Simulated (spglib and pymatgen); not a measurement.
# Co$_{2}$Ge: a form to analyse

Space group P6₃/mmc (No. 194); a = 4.005 Å, b = 4.005 Å, c = 5.015 Å, α = 90.00°, β = 90.00°, γ = 120.00°

```json
[
 {"atom": "Co", "site": "2d", "symmetry": "-6m2", "x": "0.6667", "y": "0.3333", "z": "0.2500"},
 {"atom": "Co", "site": "2a", "symmetry": "-3m.", "x": "0.0000", "y": "0.0000", "z": "0.0000"},
 {"atom": "Ge", "site": "2c", "symmetry": "-6m2", "x": "0.3333", "y": "0.6667", "z": "0.2500"}
]
```

### Question
List the strongest reflections for Cu Kα radiation (λ = 1.54184 Å).

### Answer
Simulated powder pattern, Cu Kα, λ = 1.54184 Å (kinematic, ideal powder, no thermal factors, no anomalous dispersion; the 30 strongest lines at most, above 1 %, up to 2θ = 90°):

```json
[
 {"2θ (°)": "31.36", "d (Å)": "2.853", "I/Imax (%)": "1.8", "hkl": "(1 0 -1 1)"},
 {"2θ (°)": "35.81", "d (Å)": "2.508", "I/Imax (%)": "9.4", "hkl": "(0002)"},
 {"2θ (°)": "44.59", "d (Å)": "2.032", "I/Imax (%)": "90", "hkl": "(1 0 -1 2)"},
 {"2θ (°)": "45.28", "d (Å)": "2.003", "I/Imax (%)": "100", "hkl": "(1 1 -2 0)"},
 {"2θ (°)": "59.03", "d (Å)": "1.565", "I/Imax (%)": "13", "hkl": "(1 1 -2 2)"},
 {"2θ (°)": "65.43", "d (Å)": "1.426", "I/Imax (%)": "26", "hkl": "(2 0 -2 2)"},
 {"2θ (°)": "75.89", "d (Å)": "1.254", "I/Imax (%)": "6.5", "hkl": "(0004)"},
 {"2θ (°)": "83.14", "d (Å)": "1.162", "I/Imax (%)": "26", "hkl": "(2 1 -3 2)"},
 {"2θ (°)": "83.63", "d (Å)": "1.156", "I/Imax (%)": "15", "hkl": "(3 0 -3 0)"}
]
```

Coordinates from mp-1667 of the Materials Project (computed, not measured). Worked out with spglib and pymatgen to 0.01 Å.
